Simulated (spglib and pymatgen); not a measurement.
```cif
data_Bi2Dy6Mn
_chemical_formula_sum 'Dy6 Mn1 Bi2'
_space_group_name_H-M_alt 'P-62m'
_space_group_IT_number 189
_space_group_name_Hall 'P -6 -2'
_cell_length_a 8.23809
_cell_length_b 8.23809
_cell_length_c 4.40339
_cell_angle_alpha 90.000
_cell_angle_beta 90.000
_cell_angle_gamma 120.000
loop_
_atom_site_label
_atom_site_type_symbol
_atom_site_symmetry_multiplicity
_atom_site_Wyckoff_symbol
_atom_site_fract_x
_atom_site_fract_y
_atom_site_fract_z
_atom_site_occupancy
Dy1 Dy 3 g 0.23662 0.23662 0.50000 1
Dy2 Dy 3 f 0.00000 0.39947 0.00000 1
Mn1 Mn 1 a 0.00000 0.00000 0.00000 1
Bi1 Bi 2 d 0.33333 0.66667 0.50000 1
```

Task: How many optical modes are there at Γ, of which symmetry, and which show in IR and Raman spectra?

Result: Point group -6m2, 9 atoms in the primitive cell, 27 modes. Γ = 2A1' + 2A2' + 7E' + A1'' + 4A2'' + 2E''. Acoustic: E' + A2''. IR active: 6E' + 3A2''. Raman active: 2A1' + 6E' + 2E''. Silent: 2A2' + A1''. (Labels as in phonopy's character tables, standard setting.)

Task: Can this crystal be polar, piezoelectric or chiral, and how many independent tensor components has it?

Result: 
* **Point group**: -6m2
* **Centre of inversion**: no
* **Chiral (Sohncke) group**: no
* **Spontaneous polarisation**: forbidden
* **Dielectric tensor**: 2 independent; non-zero ε11, ε22, ε33
* **Piezoelectric tensor**: 1 independent; non-zero d11, d12, d26
* **Elastic tensor**: 5 independent; non-zero C11, C12, C13, C22, C23, C33, C44, C55, C66

(Cartesian frame: a along x, b in the xy plane; Voigt indices.)

Structure: Materials Project mp-1207016, relaxed with DFT. Analysis: spglib and pymatgen, 0.01 Å.
